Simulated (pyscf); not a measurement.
This saddle point was located with ωB97X-D3(BJ)/def2-SVP in PySCF.

```
C
H 1 1.1115
C 1 1.5365 2 107.79
H 3 1.1009 1 111.03 2 175.29
H 3 1.1024 4 107.04 1 -122.24
H 3 1.1031 4 107.87 5 -115.75
C 1 1.5477 2 104.96 3 119.51
H 7 1.1000 1 112.29 2 59.37
H 7 1.1030 8 108.39 1 122.26
H 7 1.1050 8 107.60 9 115.12
H 2 1.5981 1 71.21 3 98.34
Cl 11 1.4504 2 162.89 1 175.82
Al 11 1.9026 12 89.09 1 -25.61
Cl 13 2.0965 11 125.49 12 77.73
Cl 13 2.0992 11 113.77 12 -85.54
```
Charge 0, spin multiplicity 1.

Surface: singlet, charge 0. Lowest wavenumbers (cm⁻¹): 836i, 25, 95, 124, 131.

Q: What reaction is this the transition state of?

A: H₃C–CH₂–CH₃ + Cl–Al(Cl)–Cl ⇌ H₃C–CH(CH₃)–Al(Cl)–Cl + HCl, a four-centre exchange read from left to right: C–H, Al–Cl broken and Al–C, Cl–H formed. At ωB97M-D3(BJ)/def2-TZVP it lies +180.5 kJ/mol from the left side and +14.5 kJ/mol from the right (each side as separated species at their lowest minima found). On the reactant side the descent ends in a complex, 25.4 kJ/mol under the separated species and 195.8 kJ/mol under the saddle at ωB97X-D3(BJ)/def2-TZVP. On the product side the descent ends in an adduct with a Al–Cl contact, 46.8 kJ/mol under the separated species and 48.6 kJ/mol under the saddle at ωB97X-D3(BJ)/def2-TZVP. What is counted as broken (Al–Cl) persists as a longer contact in the product adduct; parting that adduct is a step of its own. At ωB97X-D3(BJ)/def2-TZVP the barrier from the zero used here is 170.4 kJ/mol. One saddle was located; it need not be the lowest between these sides.
